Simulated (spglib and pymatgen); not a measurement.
## PRu2 in Pnma

Space group Pnma (No. 62); a = 5.844 Å, b = 3.866 Å, c = 6.997 Å, α = β = γ = 90.00°

```json
[
 {"atom": "P", "site": "4c", "symmetry": ".m.", "x": "0.2499", "y": "0.2500", "z": "0.8893"},
 {"atom": "Ru", "site": "4c", "symmetry": ".m.", "x": "0.4868", "y": "0.2500", "z": "0.1501"},
 {"atom": "Ru", "site": "4c", "symmetry": ".m.", "x": "0.1386", "y": "0.7500", "z": "0.0793"}
]
```

In the conventional cell, repeated periodically, the Ru atom at (0.4868, 0.2500, 0.1501) of the first cell is replaced by Sc; no atom relaxes.

Which space group has the crystal after this change?

Monoclinic, point group m (order 2, from 8), Pearson symbol mP12. Sites in one of the equivalent settings:

Space group Pm (No. 6); a = 5.8442 Å, b = 3.8657 Å, c = 6.9971 Å, α = β = γ = 90.00°

| atom | site | symmetry | x | y | z |
|---|---|---|---|---|---|
| P | 1a | m | 0.7499 | 0.0000 | 0.6107 |
| P | 1b | m | 0.2501 | 0.5000 | 0.3893 |
| P | 1b | m | 0.7501 | 0.5000 | 0.1107 |
| P | 1a | m | 0.2499 | 0.0000 | 0.8893 |
| Ru | 1b | m | 0.0132 | 0.5000 | 0.6501 |
| Ru | 1a | m | 0.9868 | 0.0000 | 0.3499 |
| Sc | 1a | m | 0.4868 | 0.0000 | 0.1501 |
| Ru | 1b | m | 0.5132 | 0.5000 | 0.8499 |
| Ru | 1a | m | 0.3614 | 0.0000 | 0.5793 |
| Ru | 1b | m | 0.6386 | 0.5000 | 0.4207 |
| Ru | 1b | m | 0.1386 | 0.5000 | 0.0793 |
| Ru | 1a | m | 0.8614 | 0.0000 | 0.9207 |

Coordinates from mp-21911 of the Materials Project (computed, not measured). Worked out with spglib and pymatgen to 0.01 Å.
